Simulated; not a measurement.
CH₇As₂BO (SMILES COB([AsH2])[AsH2]), singlet, geometry from GFN2-xTB; SC-NEVPT2/STO-3G, CASSCF(6,4) run with an electronic-structure code.

The program was given this input:
Input for the program:
```yaml
crystal:
  periodic: [false, false, false]
  atoms:
    - {symbol: B, position_ang: [-0.05606793, -0.28593872, -0.31790375]}
    - {symbol: As, position_ang: [0.24765662, -1.31367504, 1.40987595]}
    - {symbol: H, position_ang: [-0.85148275, -2.30583394, 1.14972828]}
    - {symbol: H, position_ang: [-0.72006544, -0.44381834, 2.18040888]}
    - {symbol: As, position_ang: [-0.06861672, 1.76253398, -0.34637716]}
    - {symbol: H, position_ang: [1.11894710, 1.85552048, -1.28149336]}
    - {symbol: H, position_ang: [0.86772578, 1.83958417, 0.83098220]}
    - {symbol: O, position_ang: [-0.23307427, -1.07398742, -1.37396094]}
    - {symbol: C, position_ang: [-0.44574652, -0.66895254, -2.70429158]}
    - {symbol: H, position_ang: [0.42275672, -0.95018297, -3.30476308]}
    - {symbol: H, position_ang: [-1.32621888, -1.18795100, -3.08811038]}
    - {symbol: H, position_ang: [-0.60056636, 0.41564454, -2.77525651]}
basis:
  gaussian:
    orbitals: STO-3G
magnetization: {spin_polarized: false}
correlation: {method: sc_nevpt2, electrons: all, active_space: {window: {electrons: 6, orbitals: 4}}}
```

What the program printed (banner, timings and long lists left out):

```
Functional definition: HF
679 factors; integrals over basis functions are off by at most 6.7e-5 eV
mean field evaluation 1: about -124036.4435 eV, gradient 2.2e1 eV
mean field evaluation 2: about -124036.5895 eV, gradient 2.2e1 eV
mean field evaluation 4: about -124038.5232 eV, gradient 1.8e0 eV
mean field evaluation 8: about -124038.5384 eV, gradient 2.6e-2 eV
mean field -124038.53838245 eV, -4558.3322092142 hartree, gradient 1.2e-6 eV, S^2 0.000000; 0 other end points of the search recorded, 0 dependent functions left out
reference -124038.53838245 eV, -4558.3322092142 hartree; 46, 46 occupied and 12, 12 virtual orbitals, 679 factors
state -124039.04219383 eV, -4558.3507239408 hartree
state -124039.04219383 eV, -4558.3507239408 hartree; corrected -124044.19770252 eV, -4558.5401853907 hartree
state -124038.88637961 eV, -4558.3449978739 hartree
state -124038.88637961 eV, -4558.3449978739 hartree; corrected -124044.25945977 eV, -4558.5424549275 hartree
state -124038.88637961 eV, -4558.3449978739 hartree; corrected -124044.25945977 eV, -4558.5424549275 hartree
state -124038.87986972 eV, -4558.3447586395 hartree
state -124038.87986972 eV, -4558.3447586395 hartree; corrected -124044.09909216 eV, -4558.5365615266 hartree
state -124038.88637961 eV, -4558.3449978739 hartree; corrected -124044.25945977 eV, -4558.5424549275 hartree
WARN: the results are in doubt because another end's mean lies 0.156 eV lower, and its corrected mean 0.062 eV higher
Total energy: -124044.25945977 eV, -4558.5424549275 hartree
In doubt: another end's mean lies 0.156 eV lower, and its corrected mean 0.062 eV higher
```
